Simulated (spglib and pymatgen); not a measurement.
```yaml
crystal:
  lattice:
    - [-4.23301, 4.23301, 4.23301]
    - [4.23301, -4.23301, 4.23301]
    - [4.23301, 4.23301, -4.23301]
  atoms:
    - { symbol: Na, position: [0.50000, 0.00000, 0.45134] }
    - { symbol: Na, position: [0.00000, 0.95134, 0.50000] }
    - { symbol: Na, position: [0.04866, 0.04866, 0.04866] }
    - { symbol: Na, position: [0.95134, 0.50000, 0.00000] }
    - { symbol: Na, position: [0.00000, 0.45134, 0.50000] }
    - { symbol: Na, position: [0.50000, 0.00000, 0.95134] }
    - { symbol: Na, position: [0.45134, 0.50000, 0.00000] }
    - { symbol: Na, position: [0.54866, 0.54866, 0.54866] }
```

### Question
Reduce this cell to its standard setting and name the space group.

### Answer
Cubic, point group -43m, Pearson symbol cI16; the primitive cell holds 8 atoms. Sites, in one of the equivalent choices of origin:

Space group I-43d (No. 220); a = b = c = 8.466 Å, α = β = γ = 90.00°

```csv
atom,site,symmetry,x,y,z
Na,16c,.3.,0.0243,0.0243,0.0243
```

Coordinates from mp-567772 of the Materials Project (computed, not measured). Analysis: spglib and pymatgen, 0.01 Å.
